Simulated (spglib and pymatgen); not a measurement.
## NdAl2Cu9: a form to analyse

An unreduced description of a crystal follows.

```yaml
crystal:
  lattice:
    - [10.06343, 0.00000, 0.00000]
    - [5.03172, 5.03172, -3.28669]
    - [5.03172, 5.03172, 3.28669]
  atoms:
    - { symbol: Al, position: [0.43072, 0.90435, 0.96061] }
    - { symbol: Al, position: [0.93072, 0.40435, 0.46061] }
    - { symbol: Al, position: [0.93072, 0.90435, 0.46061] }
    - { symbol: Al, position: [0.43072, 0.90435, 0.46061] }
    - { symbol: Cu, position: [0.34896, 0.71111, 0.90089] }
    - { symbol: Cu, position: [0.34896, 0.17935, 0.60209] }
    - { symbol: Cu, position: [0.18072, 0.02935, 0.33561] }
    - { symbol: Cu, position: [0.68072, 0.77935, 0.58561] }
    - { symbol: Cu, position: [0.51248, 0.09759, 0.02033] }
    - { symbol: Cu, position: [0.59600, 0.17935, 0.60209] }
    - { symbol: Cu, position: [0.01248, 0.76287, 0.18561] }
    - { symbol: Cu, position: [0.51248, 0.62935, 0.31913] }
    - { symbol: Cu, position: [0.59600, 0.46407, 0.65385] }
    - { symbol: Cu, position: [0.09600, 0.09759, 0.02033] }
    - { symbol: Cu, position: [0.84896, 0.04583, 0.73561] }
    - { symbol: Cu, position: [0.76544, 0.76287, 0.18561] }
    - { symbol: Cu, position: [0.26544, 0.34463, 0.26737] }
    - { symbol: Cu, position: [0.01248, 0.46407, 0.65385] }
    - { symbol: Cu, position: [0.26544, 0.62935, 0.31913] }
    - { symbol: Cu, position: [0.09600, 0.04583, 0.73561] }
    - { symbol: Cu, position: [0.84896, 0.34463, 0.26737] }
    - { symbol: Cu, position: [0.76544, 0.71111, 0.90089] }
    - { symbol: Nd, position: [0.18072, 0.52935, 0.83561] }
    - { symbol: Nd, position: [0.68072, 0.27935, 0.08561] }
```

**Question.** Find the space group, the conventional cell and the occupied Wyckoff positions.

**Answer.** Tetragonal, point group 4/mmm, Pearson symbol tI48; the primitive cell holds 24 atoms. Sites, in one of the equivalent choices of origin:

Space group I4₁/amd, origin choice 1 (No. 141); a = b = 10.0634 Å, c = 6.5734 Å, α = β = γ = 90.00°

| atom | site | symmetry | x | y | z |
|---|---|---|---|---|---|
| Nd | 4a | -4m2 | 0.0000 | 0.0000 | 0.0000 |
| Al | 8d | .2/m. | 0.2500 | 0.0000 | 0.3750 |
| Cu | 32i | 1 | 0.2918 | 0.1235 | 0.0582 |
| Cu | 4b | -4m2 | 0.0000 | 0.0000 | 0.5000 |

Structure: Materials Project mp-973410, relaxed with DFT. Worked out with spglib and pymatgen to 0.01 Å.
